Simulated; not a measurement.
# V2NCl2 MXene monolayer in a perpendicular field, part 2 of 2

Aim: how the V2NCl2 MXene monolayer screens a field along its normal, and what the field does to its bands. A positive field points along +c.

Plane-wave DFT, PBE-D3(BJ), built-in PAW.

So far. Step 2 (Relaxation): The lattice constant a goes from 2.941 to 3.178 Å.

## (3) Single point, field 0

A sawtooth potential applies the field, turning back in the middle of the vacuum. With the dipole correction the typed value is the field outside the slab. The induced dipole is small, so the SCF threshold is tight.

The cell differs from the one that the last finished run ended in (c 42.405 → 23.106 Å).

Input file input.yaml:

```yaml
crystal:
  lattice:
    - [3.1783941984, 0.0, 0.0]
    - [-1.5891970992, 2.752570119, 0.0]
    - [0.0, 0.0, 23.106253527]
  atoms:
    - { symbol: Cl, position: [0.3333333333, 0.6666666667, 0.3895049446] }
    - { symbol: V, position: [0.6666666667, 0.3333333333, 0.4618664582], spin: -0.29 }
    - { symbol: "N", position: [0.0, 0.0, 0.5] }
    - { symbol: V, position: [0.3333333333, 0.6666666667, 0.5381335418], spin: -0.29 }
    - { symbol: Cl, position: [0.6666666667, 0.3333333333, 0.6104950554] }
magnetization:
  spin_polarized: true
kpoints:
  mp_grid: { grid: [18, 18, 1] }
  band_path:
    path: [[0, 0, 0], [0.5, 0, 0], [0.33333333, 0.33333333, 0], [0, 0, 0]]
    npoints: 16
hamiltonian:
  xc: pbe
  dispersion: d3bj
scf:
  occupations: { method: fermi_dirac, width: 0.02585 }
  convergence: { dr2_threshold: 1.0e-10 }
efield:
  axis: 3
  dipole_correction: true
  ramp_position: 0.97
  ramp_width: 0.06
  amplitude: 0
output:
  dos: { projected: true, e_range: [-6, 5] }
  write_potential: true
  write_density: true
  volumetric_format: npy
  elf: true
```

Launch:

```sh
$ dft run input.yaml --threads 2 --pin off --max-ram 3072MiB --backend cpu --events-out ev --progress --plain --runs-dir out
```

Numbers of over 12 decimals in the logs are rounded to 6 here.

Output:

```text
[...]
Crystal: 5 atoms, lattice volume = 202.151 Å³
Basis set: ecut = 420 eV, 3965 PW (Γ)
Bands: 28, of which v1, the nominal top of the filled ones, is band 23 counted from 1 (22 counted from 0)
Symmetry: 6 space group operations
k-points: 37 of 324 (time reversal used)
[...]
Starting moments: Σ|m| = 0.58 μB on 2 of 5 sites
[...]
SCF iter   1: F=—  HF=-8378.089869 eV  |F-HF|=—  |Δ(HF+E_count)|=         —  Δρ=3.39e-2 (↑3.19e-2 ↓3.39e-2)  dr2=1.51e1  dr2_m=8.44e-3  M=-0.463 μB ∫|m|=0.465 μB  β_m=1.00  ethr=3.10e-3  p=0.000 e·Å  D=5.66e-14 V/Å  ΔV_dip=-0.00 eV  dr2_dipole=1.98e-9  V_vac-E_F(+/−)=6.27/6.27 eV  ⟨swp⟩=10.9  Hψ=12120  notcnv=0
[...]
efield: sawtooth ramp at fractional position 0.9700 (set: `efield.ramp_position`, or a place that a band, a saddle search or an elastic batch's reference lends), width 0.0600; the density the first Hamiltonian is built on has a dipole p = 0.000 e·Å; the dipole correction subtracts the counter field D = 5.66e-14 V/Å, which shifts the + side's vacuum level by -0.00 eV against the − side's; the planar-averaged density in the ramp window peaks in size at 1.8e-6 e/Å³
[...]
SCF iter   2: F=—  HF=-8376.643319 eV  |F-HF|=—  |Δ(HF+E_count)|=    1.45e0  Δρ=2.62e-2 (↑2.62e-2 ↓2.52e-2)  dr2=8.38e0  dr2_m=6.61e-3  M=-0.604 μB ∫|m|=0.605 μB  β_m=0.60  ethr=3.10e-3  p=-0.000 e·Å  D=-1.65e-6 V/Å  ΔV_dip=0.00 eV  dr2_dipole=2.67e-9  V_vac-E_F(+/−)=5.49/5.49 eV  ⟨swp⟩=2.0  Hψ=3506  notcnv=0  defer=46
density mixer auto → msr1: a metal under ldos (density of states about μ 1.28 of a free-electron gas's, 14 screened modes)
SCF iter   3: F=—  HF=-8374.741688 eV  |F-HF|=—  |Δ(HF+E_count)|=    1.90e0  Δρ=5.27e-3 (↑5.27e-3 ↓5.07e-3)  dr2=1.92e-1  dr2_m=1.82e-2  M=-0.782 μB ∫|m|=0.787 μB  β_m=0.60  ethr=3.10e-3  p=0.000 e·Å  D=4.42e-6 V/Å  ΔV_dip=-0.00 eV  dr2_dipole=5.77e-10  V_vac-E_F(+/−)=4.84/4.84 eV  ⟨swp⟩=3.0  Hψ=4531  notcnv=0  defer=40
[...]
SCF iter  30: F=-8374.776522 eV  HF=-8374.776522 eV  |F-HF|=2.36e-11  |Δ(HF+E_count)|=  9.82e-11  Δρ=6.53e-8 (↑2.75e-8 ↓6.53e-8)  dr2=3.43e-11  dr2_m=1.38e-12  M=-0.846 μB ∫|m|=0.868 μB  ethr=1.00e-12  p=0.000 e·Å  D=3.82e-7 V/Å  ΔV_dip=-0.00 eV  dr2_dipole=2.85e-12  V_vac-E_F(+/−)=4.50/4.50 eV  ⟨swp⟩=4.8  Hψ=8125  notcnv=0
SCF 1 converged in 30 iterations: F = -8374.776522 eV  dr2 = 3.43e-11
[...]
NSCF: frozen V_eff on 49 k-points
efield: sawtooth ramp at fractional position 0.9700 (kept from the solve that this one continues, or follows in the run), width 0.0600; the density the first Hamiltonian is built on has a dipole p = 0.000 e·Å; the dipole correction subtracts the counter field D = 3.82e-7 V/Å, which shifts the + side's vacuum level by -0.00 eV against the − side's; the planar-averaged density in the ramp window peaks in size at 1.1e-6 e/Å³
SCF converged after 30 iterations
Magnetization: -0.8463 μB (22.0769 up, 22.9231 down)
Absolute magnetization: 0.8686 μB (∫|ρ↑−ρ↓|, with the PAW one-centre terms)
[...]
Per-site moments (μB) at R_I (Å): [(-0.00516765, 1.024047), (-0.324749, 0.839696), (0.00443706, 0.839696), (-0.324703, 0.839696), (-0.00516709, 1.024047)]
Free energy (F): -8374.776522 eV
[...]
Internal energy: -8374.771406 eV  (E = F + TS)
E sigma→0 (E₀):  -8374.773964 eV
Entropy (-TS):   -0.005116 eV (-1.023 meV/atom)
Fermi energy:    1.153985 eV
Dipole field:    D = -0.000002 V/Å  (p = -0.000002 e·Å, saw-weighted, corrected)
Work function:   Φ+ = 4.4999 eV   Φ− = 4.4999 eV
Levels:          The Fermi level and band energies are counted from a zero that moves with the ramp; work functions are not
[...]
--- Band table (eV; the first three rows and the last of 74) ---
  k-point 0 ↑: bands = [... 19 lower, -1.5217, -0.5187, -0.5187, 1.8679, 2.0783, 2.1753, 2.1753, 2.4210, ... 1 higher]
  k-point 1 ↑: bands = [... 19 lower, -1.6148, -0.5000, -0.4357, 1.8229, 1.9468, 2.1760, 2.3762, 2.4497, ... 1 higher]
  k-point 2 ↑: bands = [... 19 lower, -1.8222, -0.5205, -0.2474, 1.6983, 1.7904, 2.1770, 2.5128, 2.5293, ... 1 higher]
  k-point 36 ↓: bands = [... 19 lower, -3.3530, 0.0359, 0.0359, 0.1539, 1.9074, 1.9074, 2.4492, 2.9259, ... 1 higher]
```

Wall time 82 s (2 threads of Arm Neoverse V1, shared host); peak memory 0.75 GiB; 2.7 min of CPU time.

The column dr2 measures how far the density is from self-consistency, as an energy; F and HF (Harris–Foulkes) agree once it is small.

This step gave:

```yaml
energy_at_zero_smearing: -8374.7740 eV
total_moment: -0.8463 μB
site_moments: -0.005168, -0.3247, 0.004437, -0.3247, -0.005167 μB
work_function_upper_face: 4.500 eV
dipole_along_the_normal: -2.10e-6 e·Å
```

Running mean over a fixed 2.7 Å (it still follows the layers) of the planar mean; the ramp of the sawtooth is left out. Electron's electrostatic potential energy less the Fermi level against z:

z (Å), electron's electrostatic potential energy less the Fermi level (eV) and a bar from the least value:
```
        4        4.5 ##############################
        5        4.5 ##############################
        6        4.5 ##############################
        7        3.8 #############################
        8       -0.6 ####################
        9       -4.5 ############
       10       -8.9 ####
       11      -10.5 
       12      -10.7 
       13       -9.1 ###
       14       -5.0 ###########
       15       -1.0 ###################
       16        3.6 ############################
       17        4.5 ##############################
       18        4.5 ##############################
       19        4.5 ##############################
       20        4.5 ##############################
```

The density of states has structure finer than the step of the table below, so its rows give means over 0.2 eV, whole bins alone (the curve runs from -6 to 0.95 eV). Peaks (eV: height): total -5.92: 6.46, -5.83: 10.3, -5.56: 5.97, -4.68: 12.0, -4.10: 6.74, 0.26: 5.58, 0.67: 12.6; up -5.83: 7.75, -5.56: 3.86, -4.65: 7.17, -4.07: 3.29, -1.75: 2.18, 0.37: 3.77, 0.59: 2.34; down -5.92: 3.89, -4.68: 6.76, -4.10: 3.50, -0.07: 5.04, 0.26: 3.84, 0.51: 4.64, 0.67: 11.1.

Density of states against energy, zero at the Fermi level; means over each step; values in states/eV a cell:

| energy (eV) | total | up | down |
| --- | --- | --- | --- |
| -5.8 | 4.54 | 2.73 | 1.80 |
| -5.6 | 4.45 | 2.34 | 2.11 |
| -5.4 | 3.21 | 1.81 | 1.40 |
| -5.2 | 2.90 | 1.39 | 1.51 |
| -5.0 | 4.23 | 1.96 | 2.27 |
| -4.8 | 6.04 | 2.83 | 3.20 |
| -4.6 | 6.46 | 3.57 | 2.89 |
| -4.4 | 5.06 | 2.46 | 2.59 |
| -4.2 | 5.31 | 2.59 | 2.72 |
| -4.0 | 4.82 | 2.56 | 2.26 |
| -3.8 | 2.87 | 1.52 | 1.34 |
| -3.6 | 2.09 | 1.08 | 1.01 |
| -3.4 | 1.75 | 0.900 | 0.846 |
| -3.2 | 0.881 | 0.487 | 0.394 |
| -3.0 | 0.479 | 0.250 | 0.230 |
| -2.8 | 0.433 | 0.173 | 0.259 |
| -2.6 | 0.716 | 0.00632 | 0.709 |
| -2.4 | 1.09 | 0.262 | 0.832 |
| -2.2 | 1.88 | 0.773 | 1.10 |
| -2.0 | 2.24 | 0.937 | 1.31 |
| -1.8 | 2.09 | 1.40 | 0.682 |
| -1.6 | 1.56 | 1.02 | 0.533 |
| -1.4 | 1.22 | 0.570 | 0.646 |
| -1.2 | 1.64 | 0.631 | 1.01 |
| -1.0 | 1.94 | 0.839 | 1.10 |
| -0.8 | 2.06 | 1.17 | 0.895 |
| -0.6 | 1.78 | 0.920 | 0.860 |
| -0.4 | 1.50 | 0.769 | 0.728 |
| -0.2 | 3.26 | 0.781 | 2.48 |
| 0.0 | 2.30 | 0.372 | 1.93 |
| 0.2 | 2.18 | 1.34 | 0.840 |
| 0.4 | 4.89 | 2.65 | 2.25 |
| 0.6 | 5.73 | 1.36 | 4.37 |
| 0.8 | 3.42 | 1.18 | 2.24 |

Projected DOS per atom over height of the atomic layer and energy from the Fermi level. Layers: Cl V N V Cl from below.

Values in states/eV, 22 rows by 5 columns, each cell a mean:
```
0.21 2.12 0.07 2.12 0.21
0.19 2.11 0.15 2.11 0.19
0.08 0.73 0.07 0.73 0.08
0.10 1.41 0.09 1.41 0.10
0.06 0.73 0.03 0.73 0.06
0.11 0.88 0.02 0.88 0.11
0.10 0.80 0.02 0.80 0.10
0.06 0.55 0.02 0.55 0.06
0.12 0.90 0.04 0.90 0.12
0.14 0.92 0.05 0.92 0.14
0.06 0.51 0.02 0.51 0.06
0.08 0.19 0.01 0.19 0.08
0.20 0.03 0.03 0.03 0.20
0.58 0.11 0.04 0.11 0.58
0.90 0.17 0.07 0.17 0.90
1.69 0.32 0.30 0.32 1.69
1.66 0.43 1.00 0.43 1.66
1.98 0.45 1.30 0.45 1.98
1.60 0.37 0.80 0.37 1.60
1.11 0.20 0.22 0.20 1.11
1.47 0.32 0.56 0.32 1.47
0.85 0.61 1.82 0.61 0.85
```
Columns: height of the atomic layer (Å) from 9 to 14.1 (not evenly spaced); rows upwards: energy from the Fermi level (eV) from -5.96 to 0.88.

Projected DOS per atom, spin up over height of the atomic layer and energy from the Fermi level. Layers: Cl V N V Cl from below.

Ten even steps from '0' (0.00 states/eV) to '9' (1.00 states/eV), each cell a mean:
```
05050
09090
04040
03030
03030
04040
03030
02020
06060
03030
01010
00000
10001
30003
40004
81118
72527
92629
71317
50005
71317
43934
```
Columns: height of the atomic layer (Å) from 9 to 14.1 (not evenly spaced); rows upwards: energy from the Fermi level (eV) from -5.96 to 0.88.

Projected DOS per atom, spin down over height of the atomic layer and energy from the Fermi level. Layers: Cl V N V Cl from below.

Ten even steps from '_' (0.01 states/eV) to '@' (1.52 states/eV), each cell a mean:
```
__@@__@@__
__##__##__
__::__::__
__##__##__
__::__::__
__::__::__
__--__--__
__..__..__
__..__..__
__--__--__
__::__::__
__..__..__
__________
..______..
::______::
++______++
++..::..++
**..==..**
++..::..++
--______--
==__..__==
::..++..::
```
Columns: height of the atomic layer (Å) from 9 to 14.1 (not evenly spaced); rows upwards: energy from the Fermi level (eV) from -5.96 to 0.88.

Deep bands are left out, so band numbers here count from the lowest band kept and differ from the log's. The electronic bands at the labelled points (eV, zero at the Fermi level; # counts the bands kept):

| point | up #10 | up #11 | up #12 | up #13 | down #11 | down #12 | down #13 | down #14 |
| --- | --- | --- | --- | --- | --- | --- | --- | --- |
| Γ | -1.67 | -1.67 | 0.71 | 0.92 | -1.93 | 0.00 | 0.49 | 0.80 |
| halfway | -2.03 | -0.82 | 0.16 | 0.67 | -1.08 | -0.27 | 0.31 | 0.75 |
| M | -2.40 | -0.06 | 0.55 | 0.92 | -0.37 | -0.06 | 0.46 | 0.63 |
| halfway | -1.74 | -0.33 | 0.07 | 1.13 | -0.63 | -0.42 | 0.60 | 0.71 |
| K | -0.76 | -0.67 | -0.67 | 1.29 | -1.12 | -1.00 | 0.75 | 0.75 |
| halfway | -1.74 | -1.07 | 0.47 | 0.69 | -1.35 | 0.01 | 0.35 | 0.62 |
| Γ | -1.67 | -1.67 | 0.71 | 0.92 | -1.93 | 0.00 | 0.49 | 0.80 |

Spin density in the ca plane at fractional y = 0.333, with atoms of V and Cl within 0.2 Å of it.

Ten even steps from '0' (-0.45 e/Å³) to '9' (0.00 e/Å³), each cell a mean:
```
99999999999999999999999989999999999999999999
99999999999999999999998745789999999999999999
99999999999999999999996201489999999999999999
99999999999999999999998756899999999999999999
99999999999999999999999989999999999999999999
99999999999999999999999999999999999999999999
99999999999999999999999999999999999999999999
99999999999999999999999999999999999999999999
```
Columns run along c (16.0 Å, from fractional 0.08 to 0.77 of the cell), rows up along a (3.2 Å). Atoms in or near the plane, at fractional coordinates: V at (0.46, 0.67), Cl at (0.61, 0.67).

Electrostatic potential energy in the ca plane at fractional y = 0.333, with atoms of V and Cl within 0.2 Å of it. With pseudopotentials it is smooth inside the atoms' cores, unlike the true potential.

Ten even steps from '0' (-32 eV) to '9' (6 eV), each cell a mean:
```
99999999999999999999887422578888743589999999
99999999999999999999984000168887200059999999
99999999999999999999972021058887100048999999
99999999999999999999984000168887300169999999
99999999999999999999887533677778754689999999
99999999999999999987788888876567889999999999
99999999999999999987678888875457899999999999
99999999999999999988788877777667888999999999
```
Columns run along c (16.0 Å, from fractional 0.08 to 0.77 of the cell; values clipped at the 3rd and 97th percentile), rows up along a (3.2 Å). Atoms in or near the plane, at fractional coordinates: V at (0.46, 0.67), Cl at (0.61, 0.67).

Valence density in the ca plane at fractional y = 0.333, with atoms of V and Cl within 0.2 Å of it. It is the smooth field of the valence electrons, not physical close to the nuclei.

Ten steps, logarithmic in the rise over the least value, from '0' (0 e/Å³) to '9' (15 e/Å³), each cell a mean:
```
00000000000000011222454322112344320000000000
00000000000000001124787421123555531000000000
00000000000000000125898521124533531000000000
00000000000000001124787421123555431000000000
00000000000000012222343322212344310000000000
00000000000000123322122333321222100000000000
00000000000000123322112333321111000000000000
00000000000000123322122333221222100000000000
```
Columns run along c (16.0 Å, from fractional 0.13 to 0.83 of the cell), rows up along a (3.2 Å). Atoms in or near the plane, at fractional coordinates: V at (0.46, 0.67), Cl at (0.61, 0.67).

The work function of the upper face is 4.50 eV.

## (4) Atoms held, field 0.1 V/Å

Edit input.yaml of step 3 so:

```diff
@@ -29,5 +29,4 @@
   ramp_width: 0.06
-  amplitude: 0
+  amplitude: 0.1
 output:
-  dos: { projected: true, e_range: [-6, 5] }
   write_potential: true
@@ -35,2 +34 @@
   volumetric_format: npy
-  elf: true
```

Output:

```text
[...]
Crystal: 5 atoms, lattice volume = 202.151 Å³
Basis set: ecut = 420 eV, 3965 PW (Γ)
Bands: 28, of which v1, the nominal top of the filled ones, is band 23 counted from 1 (22 counted from 0)
Symmetry: 6 space group operations
k-points: 37 of 324 (time reversal used)
[...]
Starting moments: Σ|m| = 0.58 μB on 2 of 5 sites
[...]
k-point 1 ↑: bands = [... 19 lower, -1.6151, -0.5055, -0.4412, 1.7755, 1.9765, 2.1737, 2.3757, 2.4535, ... 1 higher]
  k-point 2 ↑: bands = [... 19 lower, -1.8225, -0.5257, -0.2528, 1.6532, 1.8238, 2.1749, 2.5080, 2.5328, ... 1 higher]
  k-point 36 ↓: bands = [... 19 lower, -3.3525, 0.0379, 0.0402, 0.1555, 1.9081, 1.9205, 2.4510, 2.9281, ... 1 higher]
[key lines of the parts left out:]
SCF converged after 22 iterations
Magnetization: -0.8332 μB (22.0834 up, 22.9166 down)
Free energy (F): -8374.778259 eV
Fermi energy:    1.151773 eV
Dipole field:    D = 0.030877 V/Å  (p = 0.034494 e·Å, saw-weighted, corrected)
```

Run time: 67 s. Hardware: 2 threads; peak memory 0.75 GiB.

The dipole is 0.0345 e·Å.

## (5) Atoms held, field -0.1 V/Å

Edit input.yaml of step 4 so:

```diff
@@ -29,3 +29,3 @@
   ramp_width: 0.06
-  amplitude: 0.1
+  amplitude: -0.1
 output:
```

Output:

```text
[...]
Crystal: 5 atoms, lattice volume = 202.151 Å³
Basis set: ecut = 420 eV, 3965 PW (Γ)
Bands: 28, of which v1, the nominal top of the filled ones, is band 23 counted from 1 (22 counted from 0)
Symmetry: 6 space group operations
k-points: 37 of 324 (time reversal used)
[...]
Starting moments: Σ|m| = 0.58 μB on 2 of 5 sites
[...]
k-point 1 ↑: bands = [... 19 lower, -1.6151, -0.5055, -0.4412, 1.7755, 1.9765, 2.1737, 2.3757, 2.4535, ... 1 higher]
  k-point 2 ↑: bands = [... 19 lower, -1.8225, -0.5257, -0.2528, 1.6532, 1.8238, 2.1749, 2.5080, 2.5328, ... 1 higher]
  k-point 36 ↓: bands = [... 19 lower, -3.3525, 0.0379, 0.0402, 0.1555, 1.9081, 1.9205, 2.4510, 2.9281, ... 1 higher]
[key lines of the parts left out:]
SCF converged after 22 iterations
Magnetization: -0.8332 μB (22.0834 up, 22.9166 down)
Free energy (F): -8374.778259 eV
Fermi energy:    1.151773 eV
Dipole field:    D = -0.030880 V/Å  (p = -0.034498 e·Å, saw-weighted, corrected)
```

Wall time 65 s (2 threads); peak memory 0.75 GiB; 2.1 min of CPU time.

The dipole is -0.0345 e·Å.

## (6) Response, atoms held

This step: plane-wave DFT, PBE-D3(BJ), built-in PAW; response to a field along the normal, atoms held.

The dipoles give the slope, and the difference of two potentials shows where the field is screened.

Numbers from this step:

```yaml
equivalent_conductor_thickness_p_eps_0ae: 7.135 Å
distance_between_the_outer_atoms: 5.106 Å
```

Dipole of the cell against applied field:

| applied field (V/Å) | dipole of the cell (e·Å) |
| --- | --- |
| -0.1000 | -0.0345 |
| 0.0000 | -2.1e-6 |
| 0.1000 | 0.0345 |

Table of total moment by applied field:

| applied field (V/Å) | total moment (μB) |
| --- | --- |
| -0.1000 | -0.833 |
| 0.0000 | -0.846 |
| 0.1000 | -0.833 |

Local field over the applied field, running mean. From the potentials at -0.1 and 0.1 V/Å; running mean over 2.5 Å. The local field over applied field by z:

z (Å), local field over applied field and a bar from the least value:
```
      4.5      1.000 ##############################
      5.0      0.998 ##############################
      5.5      0.995 ##############################
      6.0      0.983 ##############################
      6.5      0.948 #############################
      7.0      0.863 ##########################
      7.5      0.720 ######################
      8.0      0.540 #################
      8.5      0.353 ############
      9.0      0.182 #######
      9.5      0.080 #####
     10.0     -0.002 ##
     10.5     -0.056 #
     11.0     -0.085 
     11.5     -0.073 
     12.0     -0.090 
     12.5     -0.063 #
     13.0     -0.014 ##
     13.5      0.059 ####
     14.0      0.154 #######
     14.5      0.314 ###########
     15.0      0.500 ################
     15.5      0.684 #####################
     16.0      0.837 ##########################
     16.5      0.935 ############################
     17.0      0.978 #############################
     17.5      0.993 ##############################
     18.0      0.998 ##############################
     18.5      0.999 ##############################
     19.0      1.000 ##############################
```

Electrons, planar mean, per unit field. Induced electron density against z:

| z (Å) | induced electron density (e/Å³ per V/Å) |
| --- | --- |
| 4.04 | 3.5e-7 |
| 4.48 | 1.6e-6 |
| 4.91 | 4.5e-6 |
| 5.20 | 9.5e-6 |
| 5.63 | 2.8e-5 |
| 6.07 | 8.3e-5 |
| 6.50 | 2.3e-4 |
| 6.93 | 6.1e-4 |
| 7.22 | 0.00111 |
| 7.65 | 0.00244 |
| 8.09 | 0.00375 |
| 8.52 | 0.00264 |
| 8.95 | 0.00173 |
| 9.39 | 4.8e-4 |
| 9.68 | 2.1e-4 |
| 10.11 | -7.3e-4 |
| 10.54 | 0.00388 |
| 10.98 | -0.00308 |
| 11.41 | 0.00307 |
| 11.70 | -0.00308 |
| 12.13 | 0.00308 |
| 12.56 | -0.00388 |
| 13.00 | 7.3e-4 |
| 13.43 | -2.1e-4 |
| 13.72 | -4.8e-4 |
| 14.15 | -0.00173 |
| 14.59 | -0.00264 |
| 15.02 | -0.00375 |
| 15.45 | -0.00244 |
| 15.89 | -0.00111 |
| 16.17 | -6.1e-4 |
| 16.61 | -2.3e-4 |
| 17.04 | -8.3e-5 |
| 17.47 | -2.8e-5 |
| 17.91 | -9.5e-6 |
| 18.20 | -4.5e-6 |
| 18.63 | -1.5e-6 |
| 19.06 | -3.5e-7 |

By hand: between -0.1 and 0.1 V/Å the dipole changes by 0.06899 e·Å, a slope of 0.3450 e·Å²/V. A perfect conductor of thickness t has p = ε₀AEt, so t = 180.95 × 0.3450 / 8.749 = 7.13 Å (e/ε₀ = 180.95 V·Å, A in Å²).

The induced dipole is that of a conductor 7.13 Å thick.

## (7) Outcome

```json
{
  "gap without field": "none",
  "work function, upper face": "4.50 eV",
  "equivalent conductor thickness, atoms held": "7.13 Å"
}
```

**Reading.** The induced dipole equals that of a perfect conductor 7.13 Å thick, while the outer atoms lie 5.11 Å apart. There is no gap over 0.03 eV, with or without the field. For an open d or f shell that can be the fault of a semilocal functional without a Hubbard term. The magnetic order is the one reached from the typed start; other orders were not compared. The MXene's terminations sit over the metal atoms of its far layer; the site over carbon or nitrogen, which some compounds prefer, was not run.

[Logs are printed without paths, hosts, clocks, repeated set-up lines and the standing remarks that a program may print on its own settings, such as how far it seeks lower states.]

[Hosts, paths, dates, database ids (printed as entryN), source tags and the programs' standing remarks are cut or masked in the printed files.]

[Maps of the electrostatic potential energy from the program leave out the sawtooth potential of an applied field or a dipole correction, so their vacuum need not be flat; planar profiles and work functions include it.]

[The density of states shown here was stored with 400 of the rows of the run's finer table, so its peaks can read low, often by over a quarter, or be missed, and its means over a window can be off by a tenth or more.]
